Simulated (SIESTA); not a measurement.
A self-consistent single point of K₃Rh (P1, 4 atoms in the cell) with SIESTA.

Method of the run: VDW LMKLL, numerical atomic orbitals DZP, PseudoDojo PBE standard norm-conserving potentials (rewritten from UPF to PSML) in SIESTA 5.4.2.

```
CELL_PARAMETERS angstrom
      5.22981     0.00000     0.00000
      0.00000     5.22981     0.00000
      0.00000     0.00000     5.22981
ATOMIC_POSITIONS crystal
  K  0.99697 0.50234 0.50592
  K  0.50018 0.49621 0.00068
  K  0.50783 0.99220 0.49518
  Rh 0.99502 0.00925 0.99822
```

Reference input (self-consistent single point, DFT, GGA PBE, numerical atomic orbitals DZP, PseudoDojo PBE standard norm-conserving potentials (rewritten from UPF to PSML)): XC.functional = GGA; XC.authors = PBE; potentials = PseudoDojo PBE standard; PAO.BasisSize = DZP; PAO.EnergyShift = 0.01 Ry; MeshCutoff = 350 Ry; kgrid.MonkhorstPack = 5 5 5; OccupationFunction = FD; ElectronicTemperature = 0.05 eV; MaxSCFIterations = 150; SCF.Mixer.Method = Pulay; SCF.Mixer.Weight = 0.1. This run's input differs from it in these lines:

```diff
@@ -23,4 +23,4 @@
 
-XC.functional                GGA
-XC.authors                   PBE
+XC.functional                VDW
+XC.authors                   LMKLL
 PAO.BasisSize                DZP
```

Log, with long lists cut:

```
        iscf     Eharris(eV)        E_KS(eV)     FreeEng(eV)     dDmax    Ef(eV) dHmax(eV)
   scf:    1    -5659.073753    -5666.304584    -5666.345131  0.866208 -3.120862  4.919854
   scf:    2    -5667.109918    -5666.906116    -5666.936154  0.119335 -3.287398  2.661208
   scf:    3    -5667.292830    -5667.107754    -5667.140786  0.080702 -3.239189  2.221761
   scf:    4    -5667.926110    -5667.619611    -5667.658458  0.460332 -3.155473  0.282854
   scf:    5    -5667.556438    -5667.593601    -5667.634366  0.009867 -3.117507  0.927583
   [... 2 lines left out ...]
   scf:    8    -5667.624893    -5667.624743    -5667.662446  0.002736 -3.187944  0.026559
   scf:    9    -5667.624640    -5667.624696    -5667.662468  0.001892 -3.187359  0.011185
   scf:   10    -5667.624630    -5667.624664    -5667.662472  0.000193 -3.186750  0.001155
   scf:   11    -5667.624653    -5667.624659    -5667.662472  0.000087 -3.186679  0.000049
SCF Convergence by DM+H criterion
max |DM_out - DM_in|         :     0.0000870265
max |H_out - H_in|      (eV) :     0.0000486084
SCF cycle converged after 11 iterations

Using DM_out to compute the final energy and forces

siesta: E_KS(eV) =            -5667.6247

siesta: E_KS - E_eggbox =     -5667.6247

siesta: Atomic forces (eV/Ang):
     1    0.064346   -0.012179   -0.036186
     2   -0.046265    0.018957   -0.002698
     3   -0.087079    0.078882    0.020816
     4    0.063591   -0.088501    0.014894
   Tot   -0.005406   -0.002841   -0.003174
   Max    0.088501
   Res    0.053574    sqrt( Sum f_i^2 / 3N )
   Max    0.088501    constrained

Stress tensor Voigt[x,y,z,yz,xz,xy] (kbar):      -23.88      -23.84      -23.83        0.07        0.07        0.15
(Free)E + p*V (eV/cell)    -5665.5332
   [... lines left out ...]
siesta: FreeEng =     -5667.662472
   [... lines left out ...]
siesta:    -0.014902    0.000091    0.000043
siesta:     0.000091   -0.014879    0.000046
siesta:     0.000043    0.000046   -0.014876

siesta: Cell volume =        143.040323 Ang**3

siesta: Pressure (static):
siesta:                Solid            Molecule  Units
siesta:           0.00016213          0.00017158  Ry/Bohr**3
siesta:           0.01488576          0.01575338  eV/Ang**3
siesta:          23.84961830         25.23970321  kBar
```

The run converged in 11 iterations. Against the reference run the pressure moves little (2.34 to 2.38 GPa) and the largest force goes from 0.111 to 0.119 eV/Å. The full log also holds: “xc_check: WARNING: Pseudopotential generated with GGA PBE functional”.

The starting cell was generated: these elements placed on a structure prototype, without a prior relaxation; it need not be a known phase or ordering of this composition. Its atoms were displaced at random. Spin polarisation is off. Values carry the incompleteness of an atom-centred basis.

Cost on one core of a shared machine: roughly 70 s.
